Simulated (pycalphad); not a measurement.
An equivalent pycalphad script:

```python
from pycalphad import Database, equilibrium, calculate, variables as v
import numpy as np
db = Database('COST507.tdb')
comps = ['W', 'AL', 'VA']
phases = ['AL12W', 'AL2W', 'AL4W', 'AL5W', 'AL77W23', 'AL7W3', 'BCC_A2', 'FCC_A1', 'LIQUID']
eq = equilibrium(db, comps, phases, {v.X('AL'): 0.34, v.T: np.arange(3050, 499, -75), v.P: 101325, v.N: 1}, output=['HM', 'SM'])
```

Source of the numbers: pycalphad with the COST 507 light-alloy database (1999); pressure 1 atm. No gas phase is included, though pure Al would boil below 2777 °C. These are 1990s assessments: newer ones move some temperatures and phases. Amounts are mole fractions of atoms. Diffusion is slow at the low end, where real alloys seldom reach equilibrium.

Results at three of the temperatures:

```
T = 2675.00 K, P = 101325 Pa, N = 1 mol of atoms
G = -188119 J/mol, H = 76205 J/mol, S = 98.81 J/(mol K)  (SER reference)
chemical potentials (J/mol): W -181243, Al -201468
phase             fraction       x(W)      x(Al)
BCC_A2              0.5212     0.9449     0.0551
LIQUID              0.4788     0.3498     0.6502
```

```
T = 2600.00 K, P = 101325 Pa, N = 1 mol of atoms
G = -180750 J/mol, H = 73302 J/mol, S = 97.71 J/(mol K)  (SER reference)
chemical potentials (J/mol): W -174248, Al -193371
phase             fraction       x(W)      x(Al)
BCC_A2              0.5343     0.9426     0.0574
LIQUID              0.4657     0.3357     0.6643
```

```
T = 1925.00 K, P = 101325 Pa, N = 1 mol of atoms
G = -118263 J/mol, H = 48301 J/mol, S = 86.53 J/(mol K)  (SER reference)
chemical potentials (J/mol): W -115088, Al -124428
phase             fraction       x(W)      x(Al)
BCC_A2              0.5751     0.9013     0.0987
AL2W                0.4249     0.3333     0.6667
```

Changes of the phase set, refined by bisection:

| T (°C) | phases above | phases below |
|---|---|---|
| 1652.5 | bcc + liquid | AL2W + bcc |
| 1329.5 | AL2W + bcc | AL7W3 + bcc |
| 1306.9 | AL7W3 + bcc | AL77W23 + bcc |
| 1297.9 | AL77W23 + bcc | AL4W + bcc |

Database names, with the compositions (at.%) that they take in these runs: AL2W: Al 67 W 33; AL4W: Al 80 W 20. BCC_A2 is bcc.
